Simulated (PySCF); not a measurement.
Gas-phase reaction: 4 NH + Si₂H₆ + 2 H ⇌ 2 SiH₂(NH₂)₂

Computed with PySCF and rigid-rotor harmonic-oscillator thermochemistry at 1 bar. † marks an energy on the PBE0/def2-TZVP geometry and frequencies; other levels use their own. CCSD(T) freezes the core. Open shells (unrestricted): NH (multiplicity 3), H (multiplicity 2); the rest are closed-shell singlets. B3LYP is the form with VWN-RPA correlation. No R ln 2 is added for the mirror-image form of SiH₂(NH₂)₂. SiH₂(NH₂)₂: computed as isolated molecules; such fragments, hydroxides, amides, oligomers or adducts are transient or little studied in the gas. CCSD(T) isn't extrapolated to the basis-set limit; its ΔH°(298 K) is -2011.1 kJ in def2-SVP and -2156.7 kJ in def2-TZVPP. The harmonic model lacks anharmonicity and excited electronic states, which grow with temperature; levels with a mode under 35 cm⁻¹ are left out. Internal rotation in Si₂H₆, SiH₂(NH₂)₂ is treated as a harmonic vibration of one conformer, which makes the entropy rough.

ΔH° and ΔS° at 298 K: B3LYP/def2-TZVP† -2163 kJ, -648 J/K; CCSD(T)/def2-SVP† -2011 kJ, -648 J/K; HF/def2-TZVP† -1440 kJ, -648 J/K; M06-2X/def2-TZVP† -2248 kJ, -648 J/K; PBE/def2-SVP -2200 kJ, -652 J/K.

**Question.** With the heat capacities included, give log10 K (1 bar) at 800, 1000, 1600, 1800, 2500 K from B3LYP/def2-TZVP†, CCSD(T)/def2-SVP†, HF/def2-TZVP†, M06-2X/def2-TZVP†, PBE/def2-SVP.

**Answer.** 
```csv
T (K),B3LYP/def2-TZVP†,CCSD(T)/def2-SVP†,HF/def2-TZVP†,M06-2X/def2-TZVP†,PBE/def2-SVP
800,106.6,96.7,59.4,112.2,108.9
1000,78.2,70.3,40.5,82.6,80.0
1600,35.6,30.6,12.0,38.4,36.7
1800,27.7,23.3,6.7,30.2,28.7
2500,10.2,7.0,-4.9,11.9,10.8
```
